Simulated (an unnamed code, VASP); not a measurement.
# H2C7 (armchair C ribbon N=7 H edges): VASP beside the unnamed code, part 2 of 2

One calculation is typed for both programs; each brings its own data sets. How far apart do they land? The cell is taken from a series of runs on this material, whose earlier steps may have relaxed, scaled, displaced or heated it; both programs get it as it stands.

VASP 6.6.1 and the unnamed code.

So far: The starting structure; VASP: single point, HSE06.

### Step 3. The unnamed code: single point, HSE06

Level of this step: the unnamed code beside VASP: Kohn-Sham DFT, plane waves, HSE06 (unnamed code).

The unnamed code runs on its default PAW (the set named soft_2) files.

The same cell, functional, mesh and smearing now go to the unnamed code, which takes its cutoff from its data sets.

input.yaml reads:

```yaml
crystal:
  lattice:
    - [16.232, 0.0, 0.0]
    - [0.0, 7.0, 0.0]
    - [0.0, 0.0, 4.2998217765]
  atoms:
    - { symbol: C, position: [0.273844157, 0.5, 0.007367024] }
    - { symbol: C, position: [0.423835607, 0.5, 0.999743312] }
    - { symbol: C, position: [0.576164393, 0.5, 0.999743312] }
    - { symbol: C, position: [0.726155843, 0.5, 0.007367024] }
    - { symbol: C, position: [0.273844157, 0.5, 0.325966309] }
    - { symbol: C, position: [0.423835607, 0.5, 0.333590021] }
    - { symbol: C, position: [0.576164393, 0.5, 0.333590021] }
    - { symbol: C, position: [0.726155843, 0.5, 0.325966309] }
    - { symbol: H, position: [0.214810741, 0.5, 0.445613399] }
    - { symbol: H, position: [0.785189259, 0.5, 0.445613399] }
    - { symbol: C, position: [0.348109847, 0.5, 0.499145217] }
    - { symbol: C, position: [0.5, 0.5, 0.501346876] }
    - { symbol: C, position: [0.651890153, 0.5, 0.499145217] }
    - { symbol: C, position: [0.348109847, 0.5, 0.834188117] }
    - { symbol: C, position: [0.5, 0.5, 0.831986457] }
    - { symbol: C, position: [0.651890153, 0.5, 0.834188117] }
    - { symbol: H, position: [0.214810741, 0.5, 0.887719934] }
    - { symbol: H, position: [0.785189259, 0.5, 0.887719934] }
kpoints:
  mp_grid: { grid: [1, 1, 10] }
scf:
  occupations: { method: fermi_dirac, width: 0.05 }
hamiltonian:
  xc: hse06
```

On the command line:

```
dft run input.yaml --threads 8 --pin off --max-ram 16384MiB --backend cpu --events-out ev --progress --plain --runs-dir out
```

Numbers of over 12 decimals in the logs are rounded to 6 here.

Output:

```text
exact exchange: scf.exx.singularity resolves to wigner_seitz, which cuts the screened interaction at the faces of the exchange supercell's Wigner-Seitz cell, so that each pair interacts once, at the shortest of its separations (the periodic images that this leaves out come, for a point-like exchange hole, to about 0.041 eV on a filled level). The cut falls within the interaction's reach, and what an exchange supercel [...]
Engine: dft, aarch64-unknown-linux-gnu
Pseudopotentials: kind: paw
Pseudopotential: C, paw, valence charge 4, recommended cutoff 420 eV (normal), C.paw
Pseudopotential: H, paw, valence charge 1, recommended cutoff 420 eV (normal), H.paw
Functional definition: HSE06
  parameter a = 0.25
  parameter omega = 0.11/bohr
  exchange = pbe_x - a*pbe_x_sr(omega) + a*exact_x_sr(omega)
  correlation = pbe_c
Crystal: 18 atoms, lattice volume = 488.563 Å³
Basis set: ecut = 420 eV, 9567 PW (Γ)
Bands: 48, of which v1, the nominal top of the filled ones, is band 30 counted from 1 (29 counted from 0)
Symmetry: 8 space group operations
Space group: Pmmm (ITA 47), of the structure as read, at distance tolerance 7.9e-5 Å
k-points: 6 of 10
Non-local potential: C, projectors of the file, l = 0: 2, l = 1: 2, l = 2: 1
Non-local potential: H, projectors of the file, l = 0: 2, l = 1: 1
PAW form: soft (Blöchl's): semilocal exchange-correlation on the pseudo side does not see the compensation charge
PAW frozen core: C, regenerated for the run's functional, and the local potential with it (the file was generated under x = pbe(κ = 0.804, μ = 0.219515), c = pbe(β = 0.066725))
PAW one-centre angular grid: C, 110 points (default); XC on 64 Gauss nodes
PAW one-centre angular grid: H, 110 points (default); XC on 64 Gauss nodes
Initial density: superposition of atomic densities (neutral atoms: chi_scale 0, normalization atom), corrected by the library's trained network
Initial wavefunctions: pseudopotential atomic-orbital guess
Functional: x = pbe(κ = 0.804, μ = 0.219515), c = pbe(β = 0.066725), warm-up for x = pbe(κ = 0.804, μ = 0.219515) + 0.25 (exact − pbe) at short range (hse, ω = 0.207870 Å⁻¹), c = pbe(β = 0.066725); HSE06 as pw.x's `hse` composes it (authors' and Libxc's form: `xc: wpbeh`)
SCF iter   1: F=—  HF=-3576.439492 eV  |F-HF|=—  |Δ(HF+E_count)|=         —  Δρ=2.57e-3  dr2=1.17e-1  ethr=1.77e-3  ⟨swp⟩=12.2  Hψ=1699  notcnv=0
preconditioner: auto → none  [insulator: Δε(μ)=1.568 eV  Ē_g=13.978 eV  σ=0.050 eV  W_gap=1.00  n_scr=66 (ndim 8)  ℏωp=13.0 eV  f_vac=0.632  D(μ)=0.00/eV (n_scr^D=0)]
SCF iter   2: F=—  HF=-3576.438652 eV  |F-HF|=—  |Δ(HF+E_count)|=   8.40e-4  Δρ=2.80e-3  dr2=1.28e-1  ethr=1.96e-4  ⟨swp⟩=6.8  Hψ=897  notcnv=0  defer=2
iter 3 solved again at ethr=9.28e-6 eV; its pass at ethr=1.96e-4 eV (dr2=5.57e-3 eV) is discarded
SCF iter   3: F=—  HF=-3576.413995 eV  |F-HF|=—  |Δ(HF+E_count)|=   2.47e-2  Δρ=1.05e-3  dr2=5.67e-3  ethr=9.28e-6  ⟨swp⟩=2.3  Hψ=1193  notcnv=0
SCF iter   4: F=—  HF=-3576.414460 eV  |F-HF|=—  |Δ(HF+E_count)|=   4.65e-4  Δρ=4.44e-4  dr2=7.09e-4  ethr=9.28e-6  ⟨swp⟩=3.7  Hψ=601  notcnv=0
SCF iter   5: F=-3576.415509 eV  HF=-3576.415334 eV  |F-HF|=1.76e-4  |Δ(HF+E_count)|=   8.74e-4  Δρ=1.03e-4  dr2=3.14e-5  ethr=1.18e-6  ⟨swp⟩=4.5  Hψ=656  notcnv=0
SCF 1 stopped early in 5 iterations: F = -3576.415509 eV  dr2 = 3.14e-5
  greatest PAW one-centre occupation: 0.677 electrons in one spin orbital (limit 2), on the C atom at site 7 (counted from 0), in its partial waves of l = 0
Initial density: handed on by an earlier stage of this run
Initial wavefunctions: those handed on with the density
Functional: x = pbe(κ = 0.804, μ = 0.219515) + 0.25 (exact − pbe) at short range (hse, ω = 0.207870 Å⁻¹), c = pbe(β = 0.066725); HSE06 as pw.x's `hse` composes it (authors' and Libxc's form: `xc: wpbeh`)
Exchange kernel: α = 0.2500, screened, ω = 0.2079 Å⁻¹, Wigner–Seitz truncation, v(0) = 896.2858 eV·Å³, q-mesh 1×1×10, nearest image of the exchange supercell L = 7.00 Å, pair-density grid 80×36×24, without the augmentation charges, whose exchange is taken in its separable form by FFT convolution over the k-point mesh (sized by the pseudopotential files, 120×45×30 at the most), smooth part of the exact exchange by density-matrix convolution
Frozen-core exchange: fock
SCF iter   1: F=—  HF=-3576.515637 eV  |F-HF|=—  |Δ(HF+E_count)|=         —  Δρ=4.27e-3  dr2=4.73e-2  ethr=5.24e-7  ⟨swp⟩=14.5  Hψ=1883  notcnv=0
preconditioner: auto → none  [insulator: Δε(μ)=2.011 eV  Ē_g=15.570 eV  σ=0.050 eV  W_gap=1.00  n_scr=66 (ndim 8)  ℏωp=13.0 eV  f_vac=0.635  D(μ)=0.00/eV (n_scr^D=0)]
SCF iter   2: F=—  HF=-3576.497399 eV  |F-HF|=—  |Δ(HF+E_count)|=   1.82e-2  Δρ=1.76e-3  dr2=6.56e-3  ethr=5.24e-7  ⟨swp⟩=4.0  Hψ=970  notcnv=0
SCF iter   3: F=—  HF=-3576.508452 eV  |F-HF|=—  |Δ(HF+E_count)|=   1.11e-2  Δρ=4.36e-4  dr2=4.17e-4  ethr=5.24e-7  ⟨swp⟩=5.5  Hψ=961  notcnv=0
SCF iter   4: F=—  HF=-3576.508390 eV  |F-HF|=—  |Δ(HF+E_count)|=   6.21e-5  Δρ=8.63e-5  dr2=4.29e-5  ethr=5.24e-7  ⟨swp⟩=3.0  Hψ=620  notcnv=0
SCF iter   5: F=—  HF=-3576.508581 eV  |F-HF|=—  |Δ(HF+E_count)|=   1.91e-4  Δρ=6.38e-5  dr2=1.74e-5  ethr=4.66e-8  ⟨swp⟩=5.2  Hψ=896  notcnv=0
SCF iter   6: F=-3576.508577 eV  HF=-3576.508578 eV  |F-HF|=4.00e-8  |Δ(HF+E_count)|=   3.95e-6  Δρ=7.91e-6  dr2=8.45e-7  ethr=2.83e-8  ⟨swp⟩=3.3  Hψ=623  notcnv=0
SCF 2 stopped early in 6 iterations: F = -3576.508577 eV  dr2 = 8.45e-7
  greatest PAW one-centre occupation: 0.680 electrons in one spin orbital (limit 2), on the C atom at site 7 (counted from 0), in its partial waves of l = 0
hybrid outer 1: dexx = +1.490e-2 eV, tail = 6.01e-5 eV
Exchange kernel: α = 0.2500, screened, ω = 0.2079 Å⁻¹, Wigner–Seitz truncation, v(0) = 896.2858 eV·Å³, q-mesh 1×1×10, nearest image of the exchange supercell L = 7.00 Å, pair-density grid 80×36×24, without the augmentation charges, whose exchange is taken in its separable form by FFT convolution over the k-point mesh (sized by the pseudopotential files, 120×45×30 at the most), smooth part of the exact exchange by density-matrix convolution
Frozen-core exchange: fock
SCF iter   1: F=—  HF=-3576.508989 eV  |F-HF|=—  |Δ(HF+E_count)|=         —  Δρ=3.05e-5  dr2=2.44e-6  ethr=5.01e-7  ⟨swp⟩=7.2  Hψ=892  notcnv=0
preconditioner: auto → none  [insulator: Δε(μ)=2.021 eV  Ē_g=15.621 eV  σ=0.050 eV  W_gap=1.00  n_scr=66 (ndim 8)  ℏωp=13.0 eV  f_vac=0.636  D(μ)=0.00/eV (n_scr^D=0)]
iter 2 solved again at ethr=1.11e-10 eV; its pass at ethr=3.44e-9 eV (dr2=6.66e-8 eV) is discarded
SCF iter   2: F=—  HF=-3576.508989 eV  |F-HF|=—  |Δ(HF+E_count)|=   5.80e-7  Δρ=6.66e-6  dr2=1.11e-7  ethr=1.11e-10  ⟨swp⟩=4.0  Hψ=1223  notcnv=0
SCF iter   3: F=-3576.508989 eV  HF=-3576.508989 eV  |F-HF|=5.26e-9  |Δ(HF+E_count)|=   6.30e-8  Δρ=1.75e-6  dr2=5.30e-8  ethr=1.11e-10  ⟨swp⟩=3.3  Hψ=666  notcnv=0
SCF 3 converged in 3 iterations: F = -3576.508989 eV  dr2 = 5.30e-8
hybrid outer 2: dexx = +7.863e-7 eV, tail = 1.31e-7 eV, Δε = 1.75e-3 eV (about 8.30e-5 eV left of the loop's levels)
hybrid SCF converged: 2 outer / 9 inner (+5 warm-up), last move |dexx| = 7.86e-7 eV, tail = 1.31e-7 eV
Stability not checked: this state was not tested for a lower state beside it, because the functional holds exact exchange (a hybrid, or Hartree-Fock), whose exchange loop this test does not read (fock_operator; see scf.lower_state_search)
Free energy (F): -3576.508990 eV
Frozen-core exchange: fock
Harris-Foulkes:  -3576.508990 eV  (|F-HF|=5.26e-9)
Internal energy: -3576.508990 eV  (E = F + TS)
E sigma→0 (E₀):  -3576.508990 eV
Fermi energy:    -0.965529 eV
--- Per-component energies (eV) ---
  E_band       = -676.373029
  E_kinetic    = 1319.108925
  E_local      = -11617.767827  (includes V_loc(G=0)·N_el)
  E_nonlocal   = 381.985718
  E_hartree    = 5148.083767
  E_xc         = -571.377263
  E_vxc        = -701.524688  (∫ρ·V_xc dr)
  E_exx        = -132.809693  (= α·E_x^exact, valence–valence)
  E_paw        = -1393.526014  (= ΣΔE_a)
  E_vpaw       = -88.714246  (= ΣTr[D̂ρ^β])
  E_aug_tail   = -0.005424  (compensation charges beyond the density's cutoff)
  E_ewald      = 3290.039875
  E_core_change = -0.241055  (= ΣΔE_core)
  E_smearing   = -0.000000  (= −TS)
  E_closure    = 0.000000  (closes the sum)
  Σ components = -3576.508990   (vs F -3576.508990, Δ=4.55e-13)
--- Band table (eV; the first three rows and the last of 6) ---
  k-point 0: bands = [... 26 lower, -4.3596, -3.4131, -2.1789, -1.9716, 0.0499]
  k-point 1: bands = [... 26 lower, -4.3314, -3.8201, -2.7071, -2.2382, 0.2570]
  k-point 2: bands = [... 26 lower, -4.7009, -4.2697, -3.6591, -2.8387, 0.7110]
  k-point 5: bands = [... 26 lower, -6.2740, -5.1165, -4.7331, -3.9739, 1.3078]
  guard bands above this table: 17 of the run's 48 bands. The solve was not asked for them (output.publish_guard_bands: true or output.eigenvalues: true publishes all)
```

Run time: 39 s. Hardware: 8 threads of Arm Neoverse N1, shared host; peak memory 5.9 GiB.

In the SCF lines HF is the Harris–Foulkes energy and dr2 the Hartree energy of the density residual, in eV; the loop may stop once dr2 is under the threshold and the program's other checks hold. Hψ counts applications of the Hamiltonian.

### Step 4. Differences

Known differences besides the potentials themselves: exact exchange at q = 0 is treated differently, which shows on coarse meshes; VASP keeps PBE cores, the unnamed code makes them for the functional; the cutoff is 420 eV in the unnamed code and 520 eV in VASP; VASP takes a coarser grid for exact exchange (PRECFOCK = Fast). Total energies have different zeros and are not compared.

The two programs side by side:

| quantity | unnamed code | VASP | difference |
| --- | --- | --- | --- |
| gap on the k mesh (eV) | 2.022 | 2.001 | +0.021 |

A gap on the mesh is an upper bound, since the band edges may lie between its points.

### Step 5. What came out

```yaml
difference_in_gap_on_the_k_mesh_single_point_hse06: 0.021 eV
```

What this shows: The difference in gap on the k mesh is 0.021 eV (single point, HSE06), within the 0.08 eV picked in this series as the mark of a large difference. How closely two codes agree says nothing of how well the functional describes the real material.

[Lines on the potential files, build, host, timing and source positions are cut from VASP's logs without a mark.]

[Logs are printed without paths, hosts, clocks, repeated set-up lines and the standing remarks that a program may print on its own settings, such as how far it seeks lower states.]

[Hosts, paths, dates, database ids (printed as entryN), source tags and the programs' standing remarks are cut or masked in the printed files.]

[VASP runs that did not converge can be left out without a line of their own.]
